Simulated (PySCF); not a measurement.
Gas-phase reaction: InI3 + 3 InF ⇌ 3 InI + InF3

Method: PySCF energies (xtb for GFN2) plus ideal-gas RRHO corrections (1 bar). † marks an energy on the PBE0/def2-TZVP geometry and frequencies; other levels use their own. MP2 and CCSD(T) freeze the core. All species are closed-shell singlets. I, In: scalar-relativistic def2 core potential, no spin-orbit coupling. MP2 isn't extrapolated to the basis-set limit; its ΔH°(298 K) is 51.3 kJ in def2-SVP and 85.2 kJ in def2-TZVPP. CCSD(T) isn't extrapolated to the basis-set limit; its ΔH°(298 K) is 57.4 kJ in def2-SVP and 81.0 kJ in def2-TZVPP. The harmonic model lacks anharmonicity and excited electronic states, which grow with temperature; levels with a mode under 35 cm⁻¹ are left out. Soft modes under 120 cm⁻¹ make the harmonic entropy rough for InI3.

```tsv
level	ΔE electronic, kJ	ΔH°(298 K), kJ	ΔS°(298 K), J/K	ΔG°(1800 K), kJ
BLYP/def2-TZVP†	79	80	5	74
CCSD(T)/def2-SVP†	56	57	5	51
GFN2-xTB	286	286	15	259
MP2/def2-TZVPP†	84	85	5	79
PBE/def2-TZVP†	79	80	5	74
PBE0/def2-SVP†	59	60	5	53
PBE0/def2-TZVP	73	75	5	68
ωB97M-V/def2-TZVP†	86	87	5	81
```
ΔH° is lowest at CCSD(T)/def2-SVP† and highest at GFN2-xTB. No reference value is set beside these.
